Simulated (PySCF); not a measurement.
A structure optimised at ωB97X-D3(BJ)/def2-TZVPD, used in a PySCF frequency run:

```xyz
3

Al     0.0000     0.0000     0.1096
H      0.0000     1.3709    -0.7124
H      0.0000    -1.3709    -0.7124
```
Charge 0, spin multiplicity 2.

Problem. Write its SMILES, formula and point group.

Solution. [AlH2], AlH2, C2v

Problem. What are its rotational constants (standard atomic weights)?

Solution. 398.75, 133.38, 99.950 GHz
